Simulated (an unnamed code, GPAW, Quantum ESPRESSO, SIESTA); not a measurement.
## Code comparison for Ga₃Pt₅ (P1, 8 atoms in the cell)

Self-consistent single point, at a second geometry (lattice scaled by 0.98). First geometry:

```yaml
crystal:
  lattice:
    - [3.75486, -4.00276, 0.00000]
    - [3.75486, 4.00276, 0.00000]
    - [0.00000, 0.00000, 3.96456]
  atoms:
    - { symbol: Ga, position: [0.98704, 0.99622, 0.01277] }
    - { symbol: Ga, position: [0.73972, 0.29906, 0.48880] }
    - { symbol: Ga, position: [0.27356, 0.69305, 0.49495] }
    - { symbol: Pt, position: [0.51609, 0.53226, 0.04047] }
    - { symbol: Pt, position: [0.98337, 0.50062, 0.97066] }
    - { symbol: Pt, position: [0.49787, 0.01021, 0.98188] }
    - { symbol: Pt, position: [0.20342, 0.19219, 0.50834] }
    - { symbol: Pt, position: [0.79893, 0.77640, 0.50213] }
```

Shared settings, as the unnamed code writes them: kpoints.mp_grid.grid = 3 3 4; scf.occupations.method = fermi_dirac; scf.occupations.width = 0.05 eV. Potentials and cutoffs stand in the table.

| code | model | ΔF from the first geometry (meV/atom) | pressure (GPa) | largest force (eV/Å) | cutoff |
|---|---|---|---|---|---|
| unnamed code | PBEsol, PAW files made with PBE | 49.1 | 17.24 | 3.547 | 420 eV |
| SIESTA | GGA PBEsol, numerical atomic orbitals DZP, PseudoDojo PBEsol standard norm-conserving potentials (rewritten from UPF to PSML) | 55.4 | 18.70 | 4.096 | grid 300 Ry |
| Quantum ESPRESSO | PBEsol, GBRV 1.5 ultrasoft (PBESOL) pseudopotentials | 47.9 | 16.82 | 3.542 | 50 Ry |
| GPAW | PBEsol, GPAW PAW datasets PBEsol (made by gpaw-setup) | 52.6 | 18.11 | 3.526 | 600 eV |

Size of the force on each atom (eV/Å): Sizes of forces hide their directions.

| code | Ga1 | Ga2 | Ga3 | Pt4 | Pt5 | Pt6 | Pt7 | Pt8 |
|---|---|---|---|---|---|---|---|---|
| unnamed code | 0.669 | 1.624 | 0.943 | 3.547 | 3.486 | 1.240 | 1.056 | 1.915 |
| SIESTA | 0.758 | 2.095 | 1.047 | 4.096 | 4.055 | 1.406 | 1.371 | 2.212 |
| Quantum ESPRESSO | 0.670 | 1.626 | 0.941 | 3.542 | 3.482 | 1.237 | 1.058 | 1.911 |
| GPAW | 0.708 | 1.707 | 0.992 | 3.526 | 3.463 | 1.209 | 1.105 | 1.893 |

On the unnamed code's run: spin-orbit coupling is off. Spin polarisation is off.

The spread over the programs that give each value: ΔF from the first geometry within 7.5 meV/atom; pressure within 1.88 GPa; largest force within 0.570 eV/Å.

SIESTA uses small atom-centred bases, whose incompleteness enters pressures, forces and empty levels differently from a plane-wave cutoff. The unnamed code's pressure is given at a fixed set of plane waves, as the other plane-wave codes print theirs; with its correction for the finite basis it is 17.32 GPa. In the pressure, SIESTA (by 1.46) lies more than 1 GPa from the median of the plane-wave programs. In the force vectors, SIESTA (by 0.574) and GPAW (by 0.116) lie more than 0.08 eV/Å from the median of the plane-wave programs.

The shared mesh is coarse (it stands for a supercell whose shortest vector is 16 Å), so the values are not converged in it.

The starting cell comes from a database of computed structures (which also holds hypothetical and non-ambient phases and stackings), without a prior relaxation at this level. Its atoms were displaced at random from the sites of space group no. 65. For this run, on top of that: lattice scaled by 0.98.

Left out of this page: CP2K (unsound by tests on forces, stress, charge or solver warnings).

Keys are those of the unnamed code.
